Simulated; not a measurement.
This triplet is an excited state, 0.70 eV above the relaxed singlet at the level frozen-core CCSD(T)/cc-pVDZ // B3LYP-D3(BJ)/def2-TZVP.

Species: CH6GeSi, SMILES `[CH3][Ge][SiH3]` (excited triplet) (charge 0, multiplicity 3).

### Question
Give a relaxed geometry from B3LYP-D3(BJ)/def2-TZVP.

### Answer
the end point of this relaxation (outside a Z-matrix the atoms follow the SMILES, hydrogens last).
Bonded distances (Å): C1–Ge2 1.997, C1–H4 1.089, C1–H5 1.090, C1–H6 1.090, Ge2–Si3 2.388, Si3–H7 1.486, Si3–H8 1.480, Si3–H9 1.486. Bond angles (°): Ge2–C1–H4 109.5, Ge2–C1–H5 109.5, Ge2–C1–H6 109.5, H4–C1–H5 109.2, H4–C1–H6 109.2, H5–C1–H6 110.0, C1–Ge2–Si3 122.0, Ge2–Si3–H7 111.7, Ge2–Si3–H8 106.8, Ge2–Si3–H9 111.7, H7–Si3–H8 109.2, H7–Si3–H9 108.1, H8–Si3–H9 109.2.
